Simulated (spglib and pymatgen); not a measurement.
BePH₃O₅: one structure

Space group Pna2₁ (No. 33); a = 8.7052 Å, b = 8.9483 Å, c = 5.1685 Å, α = 90.00°, β = 90.00°, γ = 90.00°

```
atom  site  symmetry       x       y       z
----  ----  --------  ------  ------  ------
Be      4a         1  0.3335  0.3993  0.0155
H       4a         1  0.0148  0.7232  0.2348
H       4a         1  0.0585  0.6153  0.0112
H       4a         1  0.1578  0.4212  0.6716
P       4a         1  0.1873  0.0833  0.9810
O       4a         1  0.0286  0.3310  0.5872
O       4a         1  0.0152  0.1030  0.0021
O       4a         1  0.2616  0.4930  0.2458
O       4a         1  0.2448  0.9850  0.2289
O       4a         1  0.2280  0.7315  0.4901
```

Q: List the strongest reflections for Ag Kα radiation (λ = 0.560885 Å).

A: Simulated powder pattern, Ag Kα, λ = 0.560885 Å (kinematic, ideal powder, no thermal factors, no anomalous dispersion; the 30 strongest lines at most, above 1 %, up to 2θ = 30°):

| 2θ (°) | I/Imax (%) | hkl |
|---|---|---|
| 5.15 | 41 | (110) |
| 7.19 | 100 | (011)+(020) |
| 7.39 | 46 | (200) |
| 8.08 | 74 | (111)+(120) |
| 10.21 | 93 | (121) |
| 10.31 | 76 | (211)+(220) |
| 11.66 | 13 | (310) |
| 12.05 | 8.8 | (221) |
| 12.46 | 30 | (031)+(002) |
| 13.09 | 6.8 | (230) |
| 13.49 | 10.0 | (112) |
| 14.40 | 7.7 | (022)+(040) |
| 14.50 | 5.3 | (202)+(231) |
| 14.81 | 20 | (400) |
| 14.87 | 16 | (122)+(140) |
| 16.20 | 34 | (222)+(240) |
| 18.41 | 5.4 | (150) |
| 18.89 | 6.2 | (510) |
| 19.09 | 24 | (042)+(013) |
| 19.27 | 8.4 | (341) |
| 19.45 | 7.8 | (142)+(113) |
| 20.71 | 10 | (422)+(440) |
| 20.87 | 11 | (521) |
| 25.08 | 9.0 | (062) |
| 25.62 | 14 | (631)+(602) |
| 26.12 | 7.1 | (071)+(024) |
| 26.18 | 7.6 | (262) |
| 26.39 | 5.5 | (171)+(124) |
| 26.64 | 10 | (622)+(640) |
| 28.90 | 5.1 | (552) |

Structure: Materials Project mp-697592, relaxed with DFT. Worked out with spglib and pymatgen to 0.01 Å.
